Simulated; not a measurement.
Relaxation of [Si(Me)3Cl]+ (intended: bonds 1 Cl–Si, 9 C–H, 3 C–Si; torsions set: C1-Si2-C3-H9 = 0 deg, C1-Si2-C4-H12 = 90 deg). Method: PBE0/def2-TZVP, unrestricted.

Input for the program:
```yaml
crystal:
  periodic: [false, false, false]
  atoms:
    - { symbol: C, position_ang: [-0.7536, 1.6067, -0.3828] }
    - { symbol: Si, position_ang: [0.157, 0.1259, 0.3957] }
    - { symbol: C, position_ang: [1.6309, -0.4033, -0.6886] }
    - { symbol: C, position_ang: [-1.0379, -1.3328, 0.6653] }
    - { symbol: Cl, position_ang: [0.8796, 0.7057, 2.2181] }
    - { symbol: H, position_ang: [-1.1591, 1.3519, -1.357] }
    - { symbol: H, position_ang: [-1.5797, 1.9356, 0.2412] }
    - { symbol: H, position_ang: [-0.0884, 2.455, -0.5154] }
    - { symbol: H, position_ang: [1.7158, 0.2213, -1.5733] }
    - { symbol: H, position_ang: [2.5671, -0.3299, -0.1439] }
    - { symbol: H, position_ang: [1.526, -1.4308, -1.0248] }
    - { symbol: H, position_ang: [-1.0656, -1.9849, -0.2021] }
    - { symbol: H, position_ang: [-2.0509, -0.9858, 0.8481] }
    - { symbol: H, position_ang: [-0.7412, -1.9346, 1.5195] }
basis:
  gaussian: { orbitals: def2-TZVP }
hamiltonian:
  xc: pbe0
total_charge: 1
magnetization:
  spin_polarized: true
  initial_magnetization: 1
relax:
  f_tol: 0.004
  max_steps: 150
  escape_saddle: false
```

Output:

```
[...]
relax step  14: F+E_penalty+E_count = -23641.59375592 eV  Δ(F+E_penalty+E_count) = +5.608e-3 eV  max|allowed force component| = 7.898e-1 eV/Å  Δτ_max = 0.2000 Å  (33 SCF iters, rejected (line search))
these checks for a lower state are left out or cut short: starts, cluster_reference, orbital_swaps, neighbouring_geometries, increment
integrals: 0.17 GiB planned
1472 factors; their error is unknown
mean field: 1.92 GiB planned
mean field -23641.61698386 eV, -868.8133992932 hartree, gradient 1.5e-5 eV, S^2 0.754606; 0 other end points of the search recorded, 0 dependent functions left out
the calculation of the forces begins
reference -23641.61701743 eV, -868.8134005270 hartree; 29, 28 occupied and 192, 193 virtual orbitals, 1472 factors
relax step  15: F+E_penalty+E_count = -23641.61698386 eV  Δ(F+E_penalty+E_count) = -1.762e-2 eV  max|allowed force component| = 1.368e-1 eV/Å  Δτ_max = 0.0978 Å  (34 SCF iters, accepted)
these checks for a lower state are left out or cut short: starts, cluster_reference, orbital_swaps, neighbouring_geometries, increment
integrals: 0.17 GiB planned
1472 factors; their error is unknown
mean field: 1.92 GiB planned
mean field -23641.62146222 eV, -868.8135638701 hartree, gradient 1.3e-5 eV, S^2 0.754619; 0 other end points of the search recorded, 0 dependent functions left out
the calculation of the forces begins
reference -23641.62149567 eV, -868.8135650991 hartree; 29, 28 occupied and 192, 193 virtual orbitals, 1472 factors
relax step  16: F+E_penalty+E_count = -23641.62146222 eV  Δ(F+E_penalty+E_count) = -4.478e-3 eV  max|allowed force component| = 1.892e-1 eV/Å  Δτ_max = 0.0975 Å  (33 SCF iters, accepted)
these checks for a lower state are left out or cut short: starts, cluster_reference, orbital_swaps, neighbouring_geometries, increment
integrals: 0.17 GiB planned
1472 factors; their error is unknown
mean field: 1.92 GiB planned
mean field -23641.60502305 eV, -868.8129597417 hartree, gradient 2.4e-5 eV, S^2 0.754917; 0 other end points of the search recorded, 0 dependent functions left out
the calculation of the forces begins
reference -23641.60505646 eV, -868.8129609696 hartree; 29, 28 occupied and 192, 193 virtual orbitals, 1472 factors
relax step  17: F+E_penalty+E_count = -23641.60502305 eV  Δ(F+E_penalty+E_count) = +1.644e-2 eV  max|allowed force component| = 3.752e-1 eV/Å  Δτ_max = 0.1500 Å  (35 SCF iters, rejected (line search))
these checks for a lower state are left out or cut short: starts, cluster_reference, orbital_swaps, neighbouring_geometries, increment
integrals: 0.17 GiB planned
1472 factors; their error is unknown
mean field: 1.92 GiB planned
mean field evaluation 192: about -23641.5624 eV, gradient 1.3e0 eV
mean field -23641.62390793 eV, -868.8136537483 hartree, gradient 1.3e-5 eV, S^2 0.754668; 0 other end points of the search recorded, 0 dependent functions left out
the calculation of the forces begins
reference -23641.62394132 eV, -868.8136549751 hartree; 29, 28 occupied and 192, 193 virtual orbitals, 1472 factors
relax step  18: F+E_penalty+E_count = -23641.62390793 eV  Δ(F+E_penalty+E_count) = -2.446e-3 eV  max|allowed force component| = 5.834e-2 eV/Å  Δτ_max = 0.0469 Å  (35 SCF iters, accepted)
these checks for a lower state are left out or cut short: starts, cluster_reference, orbital_swaps, neighbouring_geometries, increment
integrals: 0.17 GiB planned
1472 factors; their error is unknown
mean field: 1.92 GiB planned
mean field -23641.62678447 eV, -868.8137594592 hartree, gradient 1.5e-5 eV, S^2 0.754672; 0 other end points of the search recorded, 0 dependent functions left out
the calculation of the forces begins
reference -23641.62681781 eV, -868.8137606845 hartree; 29, 28 occupied and 192, 193 virtual orbitals, 1472 factors
relax step  19: F+E_penalty+E_count = -23641.62678447 eV  Δ(F+E_penalty+E_count) = -2.877e-3 eV  max|allowed force component| = 1.005e-1 eV/Å  Δτ_max = 0.0737 Å  (35 SCF iters, accepted)
these checks for a lower state are left out or cut short: starts, cluster_reference, orbital_swaps, neighbouring_geometries, increment
integrals: 0.17 GiB planned
1472 factors; their error is unknown
mean field: 1.92 GiB planned
mean field -23641.62819924 eV, -868.8138114508 hartree, gradient 1.8e-5 eV, S^2 0.754674; 0 other end points of the search recorded, 0 dependent functions left out
the calculation of the forces begins
reference -23641.62823256 eV, -868.8138126756 hartree; 29, 28 occupied and 192, 193 virtual orbitals, 1472 factors
relax step  20: F+E_penalty+E_count = -23641.62819924 eV  Δ(F+E_penalty+E_count) = -1.415e-3 eV  max|allowed force component| = 4.482e-2 eV/Å  Δτ_max = 0.0342 Å  (33 SCF iters, accepted)
these checks for a lower state are left out or cut short: starts, cluster_reference, orbital_swaps, neighbouring_geometries, increment
integrals: 0.17 GiB planned
1472 factors; their error is unknown
mean field: 1.92 GiB planned
mean field -23641.62905353 eV, -868.8138428454 hartree, gradient 2.0e-5 eV, S^2 0.754656; 0 other end points of the search recorded, 0 dependent functions left out
the calculation of the forces begins
reference -23641.62908687 eV, -868.8138440707 hartree; 29, 28 occupied and 192, 193 virtual orbitals, 1472 factors
relax step  21: F+E_penalty+E_count = -23641.62905353 eV  Δ(F+E_penalty+E_count) = -8.543e-4 eV  max|allowed force component| = 2.710e-2 eV/Å  Δτ_max = 0.0467 Å  (34 SCF iters, accepted)
these checks for a lower state are left out or cut short: starts, cluster_reference, orbital_swaps, neighbouring_geometries, increment
integrals: 0.17 GiB planned
1472 factors; their error is unknown
mean field: 1.92 GiB planned
mean field evaluation 224: about -23641.6293 eV, gradient 2.0e-3 eV
mean field -23641.62928743 eV, -868.8138514412 hartree, gradient 1.7e-5 eV, S^2 0.754651; 0 other end points of the search recorded, 0 dependent functions left out
the calculation of the forces begins
reference -23641.62932080 eV, -868.8138526674 hartree; 29, 28 occupied and 192, 193 virtual orbitals, 1472 factors
relax step  22: F+E_penalty+E_count = -23641.62928743 eV  Δ(F+E_penalty+E_count) = -2.339e-4 eV  max|allowed force component| = 1.237e-2 eV/Å  Δτ_max = 0.0334 Å  (33 SCF iters, accepted)
these checks for a lower state are left out or cut short: starts, cluster_reference, orbital_swaps, neighbouring_geometries, increment
integrals: 0.17 GiB planned
1472 factors; their error is unknown
mean field: 1.92 GiB planned
mean field -23641.62931597 eV, -868.8138524900 hartree, gradient 1.6e-5 eV, S^2 0.754653; 0 other end points of the search recorded, 0 dependent functions left out
the calculation of the forces begins
reference -23641.62934934 eV, -868.8138537163 hartree; 29, 28 occupied and 192, 193 virtual orbitals, 1472 factors
relax step  23: F+E_penalty+E_count = -23641.62931597 eV  Δ(F+E_penalty+E_count) = -2.854e-5 eV  max|allowed force component| = 3.247e-3 eV/Å  Δτ_max = 0.0106 Å  (34 SCF iters, accepted)
integrals: 0.17 GiB planned
1472 factors; their error is unknown
mean field: 1.92 GiB planned
mean field -23641.62931597 eV, -868.8138524900 hartree, gradient 2.7e-5 eV, S^2 0.754653; 1 other end points of the search recorded, 0 dependent functions left out
the calculation of the forces begins
reference -23641.62934934 eV, -868.8138537163 hartree; 29, 28 occupied and 192, 193 virtual orbitals, 1472 factors
Total energy: -23641.62934934 eV, -868.8138537163 hartree
Atom 0 at    -0.696346     1.667969    -0.371234 Å, force     0.000193     0.000625    -0.001808 eV/Å
Atom 1 at     0.247555    -0.108761     0.486745 Å, force    -0.001476     0.000367    -0.000121 eV/Å
Atom 2 at     1.649091    -0.377793    -0.670518 Å, force     0.003247    -0.001663    -0.001271 eV/Å
Atom 3 at    -1.166528    -1.279696     0.560190 Å, force    -0.001139    -0.000507    -0.000170 eV/Å
Atom 4 at     0.767091     0.683994     2.256088 Å, force     0.000335     0.001630     0.002142 eV/Å
Atom 5 at    -0.965420     1.206789    -1.320383 Å, force     0.000467    -0.000660     0.000332 eV/Å
Atom 6 at    -1.495388     1.847985     0.342484 Å, force    -0.000339    -0.000205     0.001381 eV/Å
Atom 7 at     0.134391     2.368139    -0.372206 Å, force     0.000083    -0.000391     0.000629 eV/Å
Atom 8 at     1.294797    -0.612571    -1.676513 Å, force     0.001339     0.000700     0.001822 eV/Å
Atom 9 at     2.328686     0.474980    -0.703274 Å, force    -0.002427    -0.002487    -0.000163 eV/Å
Atom 10 at     2.208789    -1.243166    -0.291520 Å, force    -0.001086     0.002452    -0.001681 eV/Å
Atom 11 at    -1.533093    -1.522962    -0.439310 Å, force    -0.000751    -0.000583     0.000261 eV/Å
Atom 12 at    -1.984317    -0.903720     1.176544 Å, force     0.001451     0.000367    -0.000587 eV/Å
Atom 13 at    -0.789307    -2.201186     1.022906 Å, force     0.000103     0.000356    -0.000765 eV/Å
Dipole moment:    -0.300785     0.031194    -0.665348 e Å
```

Vibrations at the relaxed geometry, end of the output:

```
Atom 6 at    -1.495388     1.847985     0.342484 Å, force    -0.000314    -0.000197     0.001381 eV/Å
Atom 7 at     0.134391     2.368139    -0.372206 Å, force     0.000036    -0.000409     0.000687 eV/Å
Atom 8 at     1.294797    -0.612571    -1.676513 Å, force     0.001376     0.000685     0.001827 eV/Å
Atom 9 at     2.328686     0.474980    -0.703273 Å, force    -0.002468    -0.002468    -0.000152 eV/Å
Atom 10 at     2.208789    -1.243166    -0.291520 Å, force    -0.001124     0.002411    -0.001704 eV/Å
Atom 11 at    -1.533093    -1.522962    -0.439310 Å, force    -0.000788    -0.000630     0.000295 eV/Å
Atom 12 at    -1.984317    -0.903720     1.176545 Å, force     0.001445     0.000322    -0.000569 eV/Å
Atom 13 at    -0.789307    -2.201186     1.022906 Å, force     0.000108     0.000349    -0.000815 eV/Å
Dipole moment:    -0.300785     0.031192    -0.665346 e Å
Vibrations: 115.17 130.35 141.88 144.34 158.74 205.20 208.83 220.94 321.14 494.04 494.31 533.53 667.12 696.47 732.27 795.40 811.43 869.72 1082.89 1253.02 1276.67 1380.51 1398.51 1400.45 1413.04 1418.62 1435.22 3032.27 3035.68 3069.63 3122.82 3125.28 3164.92 3165.60 3234.29 3252.10 cm⁻¹, zero-point energy 2.975771 eV
```

Outcome: the intended bonds are there; minimum. <S²> = 0.75. Bonds are judged by distance (1.2 times the sum of covalent radii, 1.32 for bridging hydrogen, 1.5 where pieces are held stiffly; atoms across a flat four-ring of two O, N, S or halogen bridges, and doubly bridged s-block atoms, are not joined).
